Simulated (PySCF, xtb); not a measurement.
C4H4BrF, SMILES CC(=C=CF)Br.

GFN2-xTB in xtb at its own geometry gives an orbital gap of 4.04 eV and a dipole moment of 3.25 D.

The structure is a stationary point at r2SCAN-D4/def2-SVP. This is a generated structure with no PubChem entry under its InChIKey; it may be hypothetical.

Question: What does r2SCAN/def2-TZVP in PySCF give? (Estimate from the structure and the level; the computed values follow.)

Answer: gap 4.79 eV (levels -6.64 and -1.85 eV), dipole 2.03 D.
